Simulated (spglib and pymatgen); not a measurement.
Simulated powder pattern, Co Kα, λ = 1.79026 Å (kinematic, ideal powder, no thermal factors, no anomalous dispersion; the 14 strongest lines at most, above 1 %, up to 2θ = 90°):

```
2θ (°)  I/Imax (%)
------  ----------
35.57          100
38.54           62
38.61           67
44.03           24
46.48           27
51.06           21
53.55          7.0
59.92           19
65.80           30
69.67           13
71.71           23
75.44           14
85.96          9.0
88.12          8.1
```

**Question.** To which candidate does the pattern belong?
A. Tb(FeGe)2, I4/mmm (No. 139), a = b = 3.9249 Å, c = 10.8678 Å, α = β = γ = 90.00°
B. TbNiSb2, P4/nmm, origin choice 1 (No. 129), a = b = 4.3832 Å, c = 9.3299 Å, α = β = γ = 90.00°
C. Tb(FeSi)2, I4/mmm (No. 139), a = b = 3.9527 Å, c = 9.4416 Å, α = β = γ = 90.00°
D. Tb6FeSb2, P-62m (No. 189), a = b = 8.2721 Å, c = 4.1539 Å, α = β = 90.00°, γ = 120.00°

**Answer.** D, Tb6FeSb2, P-62m (No. 189), a = b = 8.2721 Å, c = 4.1539 Å, α = β = 90.00°, γ = 120.00°

Other candidates: Tb(FeSi)2, DFT-relaxed, Materials Project mp-5399; TbNiSb2, DFT-relaxed, Materials Project mp-1079028; Tb(FeGe)2, DFT-relaxed, Materials Project mp-20264.

Coordinates from mp-12901 of the Materials Project (computed, not measured). Analysis: spglib and pymatgen, 0.01 Å.
